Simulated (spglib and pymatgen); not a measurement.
Space group P-62m (No. 189); a = 6.909 Å, b = 6.909 Å, c = 4.239 Å, α = 90.00°, β = 90.00°, γ = 120.00°

| atom | site | symmetry | x | y | z |
|---|---|---|---|---|---|
| Yb | 3f | m2m | 0.0000 | 0.6641 | 0.0000 |
| Si | 2d | -6.. | 0.3333 | 0.6667 | 0.5000 |
| Si | 3g | m2m | 0.6823 | 0.6823 | 0.5000 |

Q: List the spots of the zero-order Laue zone for the beam along [210].

A: one of each Friedel pair, out to 0.87 1/Å (kinematic intensities, thin crystal, no double diffraction; above 0.5 % of the strongest):

```csv
hkl,g (1/Å),d (Å),I (%)
001,0.236,4.239,5.6
1 -2 0,0.289,3.455,31
1 -2 1,0.373,2.678,97
1 -2 -1,0.373,2.678,97
002,0.472,2.119,100
1 -2 2,0.554,1.806,15
1 -2 -2,0.554,1.806,15
2 -4 0,0.579,1.727,15
2 -4 1,0.625,1.600,38
2 -4 -1,0.625,1.600,38
003,0.708,1.413,4.9
2 -4 2,0.747,1.339,10
2 -4 -2,0.747,1.339,10
1 -2 3,0.765,1.308,26
1 -2 -3,0.765,1.308,26
3 -6 0,0.868,1.152,26
```

The structure is the DFT-relaxed one (GGA, GGA+U or r2SCAN) of Materials Project entry mp-349. (spglib and pymatgen; tolerance 0.01 Å.)
